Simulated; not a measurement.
# para diethynylbenzene with thiolate ends, between Au (111) faces with adatoms

Aim: how well does this molecule conduct, and through which levels?

Method: DFT PBE, plane waves, PAW; relaxation of a junction, electrodes held but for their tips, in the first sound run; inputs show where later runs differ.

## Step 1: The structure

The cell holds 90 atoms: 74 Au, 2 S, 10 C and 4 H. Its edges and angles: a = 8.825 Å, b = 8.825 Å, c = 34.196 Å, α = 90.0°, β = 90.0°, γ = 60.0°. Electrodes: Au (111) 3x3 face with an adatom; the apex atoms were set 12.916 Å apart; the free molecule is SC#Cc1ccc(C#CS)cc1. Regions: lower lead, 37 atoms (37 Au); bridge, 16 atoms (2 S, 10 C and 4 H); upper lead, 37 atoms (37 Au). The structure is stacked along c, and the current runs across the ab planes.

## Step 2: Relaxation of the scattering region

The bridge and the electrodes' tips relax, while 72 atoms stay at the lead's spacing, so that the ends still repeat as a lead.

Input file input.yaml:

```yaml
crystal:
  lattice:
    - [8.8246926292, 0.0, 0.0]
    - [4.4123463146, 7.6424079975, 0.0]
    - [0.0, 0.0, 34.1957151118]
  atoms:
    - { symbol: Au, position: [0.722222222, 0.722222222, 0.0] }
    - { symbol: Au, position: [0.722222222, 0.055555556, 0.0] }
    - { symbol: Au, position: [0.722222222, 0.388888889, 0.0] }
    - { symbol: Au, position: [0.055555556, 0.722222222, 0.0] }
    - { symbol: Au, position: [0.055555556, 0.055555556, 0.0] }
    - { symbol: Au, position: [0.055555556, 0.388888889, 0.0] }
    - { symbol: Au, position: [0.388888889, 0.722222222, 0.0] }
    - { symbol: Au, position: [0.388888889, 0.055555556, 0.0] }
    - { symbol: Au, position: [0.388888889, 0.388888889, 0.0] }
    - { symbol: Au, position: [0.833333333, 0.833333333, 0.070236201] }
    - { symbol: Au, position: [0.833333333, 0.166666667, 0.070236201] }
    - { symbol: Au, position: [0.833333333, 0.5, 0.070236201] }
    - { symbol: Au, position: [0.166666667, 0.833333333, 0.070236201] }
    - { symbol: Au, position: [0.166666667, 0.166666667, 0.070236201] }
    - { symbol: Au, position: [0.166666667, 0.5, 0.070236201] }
    - { symbol: Au, position: [0.5, 0.833333333, 0.070236201] }
    - { symbol: Au, position: [0.5, 0.166666667, 0.070236201] }
    - { symbol: Au, position: [0.5, 0.5, 0.070236201] }
    - { symbol: Au, position: [0.944444444, 0.944444444, 0.140472402] }
    - { symbol: Au, position: [0.944444444, 0.277777778, 0.140472402] }
    - { symbol: Au, position: [0.944444444, 0.611111111, 0.140472402] }
    - { symbol: Au, position: [0.277777778, 0.944444444, 0.140472402] }
    - { symbol: Au, position: [0.277777778, 0.277777778, 0.140472402] }
    - { symbol: Au, position: [0.277777778, 0.611111111, 0.140472402] }
    - { symbol: Au, position: [0.611111111, 0.944444444, 0.140472402] }
    - { symbol: Au, position: [0.611111111, 0.277777778, 0.140472402] }
    - { symbol: Au, position: [0.611111111, 0.611111111, 0.140472402] }
    - { symbol: Au, position: [0.055555556, 0.055555556, 0.210708603] }
    - { symbol: Au, position: [0.055555556, 0.388888889, 0.210708603] }
    - { symbol: Au, position: [0.055555556, 0.722222222, 0.210708603] }
    - { symbol: Au, position: [0.388888889, 0.055555556, 0.210708603] }
    - { symbol: Au, position: [0.388888889, 0.388888889, 0.210708603] }
    - { symbol: Au, position: [0.388888889, 0.722222222, 0.210708603] }
    - { symbol: Au, position: [0.722222222, 0.055555556, 0.210708603] }
    - { symbol: Au, position: [0.722222222, 0.388888889, 0.210708603] }
    - { symbol: Au, position: [0.722222222, 0.722222222, 0.210708603] }
    - { symbol: Au, position: [0.5, 0.5, 0.27602827] }
    - { symbol: S, position: [0.366496531, 0.766998746, 0.308657349] }
    - { symbol: C, position: [0.405815573, 0.688342029, 0.354822274] }
    - { symbol: C, position: [0.433847915, 0.63226485, 0.387617099] }
    - { symbol: C, position: [0.467247963, 0.565450597, 0.426680838] }
    - { symbol: C, position: [0.346598236, 0.532726182, 0.445792781] }
    - { symbol: C, position: [0.379308456, 0.467292032, 0.483970388] }
    - { symbol: C, position: [0.532688312, 0.43454248, 0.503083461] }
    - { symbol: C, position: [0.65333815, 0.467266691, 0.483971498] }
    - { symbol: C, position: [0.62062792, 0.532700845, 0.445793892] }
    - { symbol: C, position: [0.566087997, 0.367729167, 0.542147285] }
    - { symbol: C, position: [0.594120184, 0.311653363, 0.574942232] }
    - { symbol: S, position: [0.633439718, 0.232999023, 0.621107365] }
    - { symbol: H, position: [0.226740411, 0.557829741, 0.431189405] }
    - { symbol: H, position: [0.284538942, 0.442208441, 0.498572909] }
    - { symbol: H, position: [0.773195944, 0.442163237, 0.498574881] }
    - { symbol: H, position: [0.71539737, 0.557784545, 0.431191381] }
    - { symbol: Au, position: [0.5, 0.5, 0.653735529] }
    - { symbol: Au, position: [0.277777778, 0.277777778, 0.719055196] }
    - { symbol: Au, position: [0.277777778, 0.611111111, 0.719055196] }
    - { symbol: Au, position: [0.277777778, 0.944444444, 0.719055196] }
    - { symbol: Au, position: [0.611111111, 0.277777778, 0.719055196] }
    - { symbol: Au, position: [0.611111111, 0.611111111, 0.719055196] }
    - { symbol: Au, position: [0.611111111, 0.944444444, 0.719055196] }
    - { symbol: Au, position: [0.944444444, 0.277777778, 0.719055196] }
    - { symbol: Au, position: [0.944444444, 0.611111111, 0.719055196] }
    - { symbol: Au, position: [0.944444444, 0.944444444, 0.719055196] }
    - { symbol: Au, position: [0.388888889, 0.388888889, 0.789291397] }
    - { symbol: Au, position: [0.388888889, 0.722222222, 0.789291397] }
    - { symbol: Au, position: [0.388888889, 0.055555556, 0.789291397] }
    - { symbol: Au, position: [0.722222222, 0.388888889, 0.789291397] }
    - { symbol: Au, position: [0.722222222, 0.722222222, 0.789291397] }
    - { symbol: Au, position: [0.722222222, 0.055555556, 0.789291397] }
    - { symbol: Au, position: [0.055555556, 0.388888889, 0.789291397] }
    - { symbol: Au, position: [0.055555556, 0.722222222, 0.789291397] }
    - { symbol: Au, position: [0.055555556, 0.055555556, 0.789291397] }
    - { symbol: Au, position: [0.5, 0.5, 0.859527598] }
    - { symbol: Au, position: [0.5, 0.833333333, 0.859527598] }
    - { symbol: Au, position: [0.5, 0.166666667, 0.859527598] }
    - { symbol: Au, position: [0.833333333, 0.5, 0.859527598] }
    - { symbol: Au, position: [0.833333333, 0.833333333, 0.859527598] }
    - { symbol: Au, position: [0.833333333, 0.166666667, 0.859527598] }
    - { symbol: Au, position: [0.166666667, 0.5, 0.859527598] }
    - { symbol: Au, position: [0.166666667, 0.833333333, 0.859527598] }
    - { symbol: Au, position: [0.166666667, 0.166666667, 0.859527598] }
    - { symbol: Au, position: [0.611111111, 0.611111111, 0.929763799] }
    - { symbol: Au, position: [0.611111111, 0.944444444, 0.929763799] }
    - { symbol: Au, position: [0.611111111, 0.277777778, 0.929763799] }
    - { symbol: Au, position: [0.944444444, 0.611111111, 0.929763799] }
    - { symbol: Au, position: [0.944444444, 0.944444444, 0.929763799] }
    - { symbol: Au, position: [0.944444444, 0.277777778, 0.929763799] }
    - { symbol: Au, position: [0.277777778, 0.611111111, 0.929763799] }
    - { symbol: Au, position: [0.277777778, 0.944444444, 0.929763799] }
    - { symbol: Au, position: [0.277777778, 0.277777778, 0.929763799] }
kpoints:
  mp_grid: { grid: [2, 2, 1] }
scf:
  occupations: { method: fermi_dirac, width: 0.1 }
hamiltonian:
  xc: pbe
relax:
  constraints:
    - { sites: [0, 1, 2, 3, 4, 5, 6, 7, 8, 9, 10, 11, 12, 13, 14, 15, 16, 17, 18, 19, 20, 21, 22, 23, 24, 25, 26, 27, 28, 29, 30, 31, 32, 33, 34, 35, 54, 55, 56, 57, 58, 59, 60, 61, 62, 63, 64, 65, 66, 67, 68, 69, 70, 71, 72, 73, 74, 75, 76, 77, 78, 79, 80, 81, 82, 83, 84, 85, 86, 87, 88, 89] }
  f_tol: 0.05
  max_steps: 35
```

Started as:

```sh
$ dft run input.yaml --threads 16 --pin off --max-ram 61440MiB --backend cuda --events-out ev --progress --plain --runs-dir out
```

Numbers of over 12 decimals in the logs are rounded to 6 here.

The log of the run:

```text
Engine: dft, aarch64-unknown-linux-gnu
Pseudopotentials: kind: paw
Pseudopotential: Au, paw, valence charge 19, recommended cutoff 420 eV (normal), Au.paw
Pseudopotential: S, paw, valence charge 6, recommended cutoff 420 eV (normal), S.paw
Pseudopotential: C, paw, valence charge 4, recommended cutoff 420 eV (normal), C.paw
Pseudopotential: H, paw, valence charge 1, recommended cutoff 420 eV (normal), H.paw
Functional definition: PBE
  parameter kappa = 0.804
  parameter beta = 0.066725
  exchange = pbe_x(kappa = kappa, mu = beta*pi^2/3)
  correlation = pbe_c(beta = beta)
[...]
Crystal: 90 atoms, lattice volume = 2306.224 Å³
Basis set: ecut = 420 eV, 45013 PW (Γ), exchange–correlation on 120×120×480 points (8 copies of the dense FFT grid, shifted against one another)
Bands: 878, of which v1, the nominal top of the filled ones, is band 731 counted from 1 (730 counted from 0)
Symmetry: 1 space group operations
Space group: P1 (ITA 1), of the structure as read, at distance tolerance 1.3e-4 Å
k-points: 4
Non-local potential: Au, projectors of the file, l = 0: 3, l = 1: 2, l = 2: 2, l = 3: 1
Non-local potential: S, projectors of the file, l = 0: 2, l = 1: 2, l = 2: 2
Non-local potential: C, projectors of the file, l = 0: 2, l = 1: 2, l = 2: 1
Non-local potential: H, projectors of the file, l = 0: 2, l = 1: 1
PAW form: soft (Blöchl's): semilocal exchange-correlation on the pseudo side does not see the compensation charge
PAW one-centre angular grid: Au, 590 points (default); XC on 64 Gauss nodes
PAW one-centre angular grid: S, 110 points (default); XC on 64 Gauss nodes
PAW one-centre angular grid: C, 110 points (default); XC on 64 Gauss nodes
PAW one-centre angular grid: H, 110 points (default); XC on 64 Gauss nodes
Initial density: superposition of atomic densities (neutral atoms: chi_scale 0, normalization atom), corrected by the library's trained network
Initial wavefunctions: pseudopotential atomic-orbital guess
[...]
Functional: x = pbe(κ = 0.804, μ = 0.219515), c = pbe(β = 0.066725)
SCF iter   1: F=—  HF=-977414.056786 eV  |F-HF|=—  |Δ(HF+E_count)|=         —  Δρ=4.97e-3  dr2=1.95e1  ethr=1.77e-3  ⟨swp⟩=6.0  Hψ=13508  notcnv=0  defer=40
preconditioner: auto → LDOS  [metal: Δε(μ)=0.110 eV  Ē_g=9.066 eV  σ=0.100 eV  W_gap=0.26  n_scr=674 (ndim 8)  ℏωp=22.8 eV  f_vac=0.340  D(μ)=40.19/eV (n_scr^D=228)  β→1.0]
SCF iter   2: F=—  HF=-977415.239913 eV  |F-HF|=—  |Δ(HF+E_count)|=    1.18e0  Δρ=1.66e-2  dr2=9.65e1  ethr=1.33e-3  ⟨swp⟩=2.0  Hψ=5910  notcnv=0  defer=403  recentre
[...]
SCF iter   9: F=-977413.381413 eV  HF=-977413.381422 eV  |F-HF|=8.68e-6  |Δ(HF+E_count)|=   1.18e-5  Δρ=1.19e-5  dr2=1.05e-5  ethr=4.27e-9  ⟨swp⟩=5.0  Hψ=9920  notcnv=0
SCF 1 converged in 9 iterations: F = -977413.381413 eV  dr2 = 1.05e-5
  greatest PAW one-centre occupation: 1.000 electrons in one spin orbital (limit 2), on the Au atom at site 34 (counted from 0), in its partial waves of l = 0
relax step   1: F+E_penalty+E_count = -977413.38141331 eV  Δ(F+E_penalty+E_count) = +0.000e0 eV  max|allowed force component| = 3.255e0 eV/Å  Δτ_max = 0.0000 Å  (9 SCF iters, dr2 threshold 6.25e-5 eV, accepted)
[...]
iter 1 solved again at ethr=5.18e-5 eV; its pass at ethr=3.10e-3 eV (dr2=7.58e-1 eV) is discarded
SCF iter   1: F=—  HF=-977413.644845 eV  |F-HF|=—  |Δ(HF+E_count)|=         —  Δρ=4.28e-3  dr2=6.15e-1  ethr=5.18e-5  ⟨swp⟩=2.0  Hψ=12775  notcnv=0  defer=416
preconditioner: auto → LDOS  [metal: Δε(μ)=0.097 eV  Ē_g=9.208 eV  σ=0.100 eV  W_gap=0.23  n_scr=674 (ndim 8)  ℏωp=22.8 eV  f_vac=0.341  D(μ)=39.42/eV (n_scr^D=228)  β→1.0]
SCF iter   2: F=—  HF=-977413.598238 eV  |F-HF|=—  |Δ(HF+E_count)|=   4.66e-2  Δρ=2.00e-3  dr2=1.50e-1  ethr=4.21e-5  ⟨swp⟩=3.0  Hψ=6018  notcnv=0  defer=416
[...]
SCF iter   6: F=-977413.571410 eV  HF=-977413.571431 eV  |F-HF|=2.08e-5  |Δ(HF+E_count)|=   1.84e-5  Δρ=2.05e-5  dr2=2.46e-5  ethr=6.84e-9  ⟨swp⟩=2.5  Hψ=11372  notcnv=0
SCF 2 converged in 6 iterations: F = -977413.571410 eV  dr2 = 2.46e-5
  greatest PAW one-centre occupation: 1.000 electrons in one spin orbital (limit 2), on the Au atom at site 84 (counted from 0), in its partial waves of l = 0
relax step   2: F+E_penalty+E_count = -977413.57141016 eV  Δ(F+E_penalty+E_count) = -1.900e-1 eV  max|allowed force component| = 1.068e0 eV/Å  Δτ_max = 0.1940 Å  (6 SCF iters, dr2 threshold 1.00e-4 eV, accepted)
[...]
SCF 3 converged in 5 iterations: F = -977413.670070 eV  dr2 = 2.31e-5
relax step   3: F+E_penalty+E_count = -977413.67007013 eV  Δ(F+E_penalty+E_count) = -9.866e-2 eV  max|allowed force component| = 4.969e-1 eV/Å  Δτ_max = 0.0643 Å  (5 SCF iters, dr2 threshold 7.13e-5 eV, accepted)
[...]
relax step   4: F+E_penalty+E_count = -977413.68191176 eV  Δ(F+E_penalty+E_count) = -1.184e-2 eV  max|allowed force component| = 1.098e-1 eV/Å  Δτ_max = 0.0187 Å  (5 SCF iters, dr2 threshold 2.66e-5 eV, accepted)
[...]
relax step   5: F+E_penalty+E_count = -977413.68325533 eV  Δ(F+E_penalty+E_count) = -1.344e-3 eV  max|allowed force component| = 6.662e-2 eV/Å  Δτ_max = 0.0074 Å  (6 SCF iters, accepted)
[...]
relax step   6: F+E_penalty+E_count = -977413.68397792 eV  Δ(F+E_penalty+E_count) = -7.226e-4 eV  max|allowed force component| = 5.809e-2 eV/Å  Δτ_max = 0.0122 Å  (5 SCF iters, accepted)
[...]
SCF 7 converged in 5 iterations: F = -977413.684450 eV  dr2 = 6.29e-8
relax step   7: F+E_penalty+E_count = -977413.68444952 eV  Δ(F+E_penalty+E_count) = -4.716e-4 eV  max|allowed force component| = 3.235e-2 eV/Å  Δτ_max = 0.0134 Å  (5 SCF iters, accepted)
SCF converged after 5 iterations
[...]
- { symbol: Au, position: [0.055556, 0.055555556, 0.210708603] }
    - { symbol: Au, position: [0.055556, 0.388889, 0.210708603] }
    - { symbol: Au, position: [0.055556, 0.722222, 0.210708603] }
    - { symbol: Au, position: [0.388888889, 0.055555556, 0.210708603] }
    - { symbol: Au, position: [0.388888889, 0.388889, 0.210708603] }
    - { symbol: Au, position: [0.388889, 0.722222, 0.210708603] }
    - { symbol: Au, position: [0.722222, 0.055555556, 0.210708603] }
    - { symbol: Au, position: [0.722222, 0.388889, 0.210708603] }
    - { symbol: Au, position: [0.722222, 0.722222, 0.210708603] }
    - { symbol: Au, position: [0.493823, 0.512359, 0.273623] }
    - { symbol: S, position: [0.364546, 0.770932, 0.310578] }
    - { symbol: C, position: [0.400537, 0.698915, 0.355795] }
    - { symbol: C, position: [0.428449, 0.643065, 0.389573] }
    - { symbol: C, position: [0.463089, 0.573758, 0.427280] }
    - { symbol: C, position: [0.343029, 0.536340, 0.446462] }
    - { symbol: C, position: [0.379336, 0.463703, 0.483299] }
    - { symbol: C, position: [0.536813, 0.426263, 0.502485] }
    - { symbol: C, position: [0.656872, 0.463682, 0.483303] }
    - { symbol: C, position: [0.620566, 0.536318, 0.446466] }
    - { symbol: C, position: [0.571457, 0.356951, 0.540191] }
    - { symbol: C, position: [0.599375, 0.301097, 0.573969] }
    - { symbol: S, position: [0.635376, 0.229072, 0.619185] }
    - { symbol: H, position: [0.222579, 0.565745, 0.431404] }
    - { symbol: H, position: [0.288271, 0.434317, 0.498354] }
    - { symbol: H, position: [0.777322, 0.434279, 0.498361] }
    - { symbol: H, position: [0.711630, 0.565705, 0.431411] }
    - { symbol: Au, position: [0.506179, 0.487642, 0.656141] }
    - { symbol: Au, position: [0.277777778, 0.277778, 0.719055196] }
    - { symbol: Au, position: [0.277777778, 0.611111, 0.719055196] }
    - { symbol: Au, position: [0.277778, 0.944444, 0.719055196] }
    - { symbol: Au, position: [0.611111111, 0.277778, 0.719055196] }
    - { symbol: Au, position: [0.611111111, 0.611111, 0.719055196] }
    - { symbol: Au, position: [0.611111111, 0.944444, 0.719055196] }
    - { symbol: Au, position: [0.944444, 0.277778, 0.719055196] }
    - { symbol: Au, position: [0.944444, 0.611111, 0.719055196] }
    - { symbol: Au, position: [0.944444, 0.944444, 0.719055196] }
    - { symbol: Au, position: [0.388888889, 0.388889, 0.789291397] }
    - { symbol: Au, position: [0.388889, 0.722222, 0.789291397] }
    - { symbol: Au, position: [0.388888889, 0.055555556, 0.789291397] }
    - { symbol: Au, position: [0.722222, 0.388889, 0.789291397] }
    - { symbol: Au, position: [0.722222, 0.722222, 0.789291397] }
    - { symbol: Au, position: [0.722222, 0.055555556, 0.789291397] }
    - { symbol: Au, position: [0.055556, 0.388889, 0.789291397] }
    - { symbol: Au, position: [0.055556, 0.722222, 0.789291397] }
    - { symbol: Au, position: [0.055556, 0.055555556, 0.789291397] }
    - { symbol: Au, position: [0.5, 0.5, 0.859527598] }
    - { symbol: Au, position: [0.500000, 0.833333, 0.859527598] }
    - { symbol: Au, position: [0.5, 0.166667, 0.859527598] }
    - { symbol: Au, position: [0.833333, 0.5, 0.859527598] }
    - { symbol: Au, position: [0.833333, 0.833333, 0.859527598] }
    - { symbol: Au, position: [0.833333, 0.166667, 0.859527598] }
    - { symbol: Au, position: [0.166666667, 0.5, 0.859527598] }
    - { symbol: Au, position: [0.166666667, 0.833333, 0.859527598] }
    - { symbol: Au, position: [0.166666667, 0.166667, 0.859527598] }
    - { symbol: Au, position: [0.611111111, 0.611111, 0.929763799] }
    - { symbol: Au, position: [0.611111111, 0.944444, 0.929763799] }
    - { symbol: Au, position: [0.611111111, 0.277778, 0.929763799] }
    - { symbol: Au, position: [0.944444, 0.611111, 0.929763799] }
    - { symbol: Au, position: [0.944444, 0.944444, 0.929763799] }
    - { symbol: Au, position: [0.944444, 0.277778, 0.929763799] }
    - { symbol: Au, position: [0.277777778, 0.611111, 0.929763799] }
    - { symbol: Au, position: [0.277778, 0.944444, 0.929763799] }
    - { symbol: Au, position: [0.277777778, 0.277778, 0.929763799] }
```

Wall time 14 s (1 × NVIDIA GB200 with 16 threads of Arm Neoverse V2, shared host); peak memory 2 GiB; 41 s of CPU time.

Relaxation path:

| step | energy less that of the first step (eV) | largest force component (eV/Å) |
| --- | --- | --- |
| 1 | 0.0000 | 3.2550 |
| 2 | -0.1900 | 1.0678 |
| 3 | -0.2887 | 0.4969 |
| 4 | -0.3005 | 0.1098 |
| 5 | -0.3018 | 0.0666 |
| 6 | -0.3026 | 0.0581 |
| 7 | -0.3030 | 0.0323 |

The atoms that moved most (Å):

| atom | dx | dy | dz | length |
| --- | --- | --- | --- | --- |
| Au37 | 0.000 | 0.094 | -0.082 | 0.125 |
| Au54 | 0.000 | -0.094 | 0.082 | 0.125 |
| C40 | 0.000 | 0.083 | 0.067 | 0.106 |
| C47 | 0.000 | -0.082 | -0.067 | 0.106 |
| C39 | 0.000 | 0.081 | 0.033 | 0.087 |
| C48 | 0.000 | -0.081 | -0.033 | 0.087 |
| S49 | 0.000 | -0.030 | -0.066 | 0.072 |
| S38 | 0.000 | 0.030 | 0.066 | 0.072 |

Numbers from this step:

| Quantity | Value |
| --- | --- |
| energy at zero smearing | -977413.0438 eV |

The largest force component on a free atom ends at 0.032 eV/Å, under the limit of 0.05. The apex atoms end 13.08 Å apart, and their nearest bridge atoms lie at 2.35 Å (Au–S) and 2.35 Å (Au–S).

(Part 1 of 3 ends here.)

[Logs are printed without paths, hosts, clocks, repeated set-up lines and the standing remarks that a program may print on its own settings, such as how far it seeks lower states.]

[Hosts, paths, dates, database ids (printed as entryN), source tags and the programs' standing remarks are cut or masked in the printed files.]
